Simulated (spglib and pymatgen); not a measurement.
# HfZn in Pm-3m

Space group Pm-3m (No. 221); a = b = c = 3.275 Å, α = β = γ = 90.00°

| atom | site | symmetry | x | y | z |
|---|---|---|---|---|---|
| Hf | 1b | m-3m | 0.5000 | 0.5000 | 0.5000 |
| Zn | 1a | m-3m | 0.0000 | 0.0000 | 0.0000 |

In a 2×2×2 supercell of the conventional cell, repeated periodically, the Hf atom at (0.5000, 0.5000, 0.5000) of the first cell is replaced by Sc; no atom relaxes.

Problem. What space group results, and how do the sites split?

Solution. Cubic, point group m-3m (order 48, from 48), Pearson symbol cP16. Geometry alone; nothing is said of energy. Sites in one of the equivalent settings:

Space group Pm-3m (No. 221); a = 6.5502 Å, b = 6.5502 Å, c = 6.5502 Å, α = 90.00°, β = 90.00°, γ = 90.00°

| atom | site | symmetry | x | y | z |
|---|---|---|---|---|---|
| Sc | 1a | m-3m | 0.0000 | 0.0000 | 0.0000 |
| Hf | 3d | 4/mm.m | 0.0000 | 0.0000 | 0.5000 |
| Hf | 3c | 4/mm.m | 0.0000 | 0.5000 | 0.5000 |
| Hf | 1b | m-3m | 0.5000 | 0.5000 | 0.5000 |
| Zn | 8g | .3m | 0.2500 | 0.2500 | 0.2500 |

The structure is the DFT-relaxed one (GGA, GGA+U or r2SCAN) of Materials Project entry mp-1014219. Worked out with spglib and pymatgen to 0.01 Å.
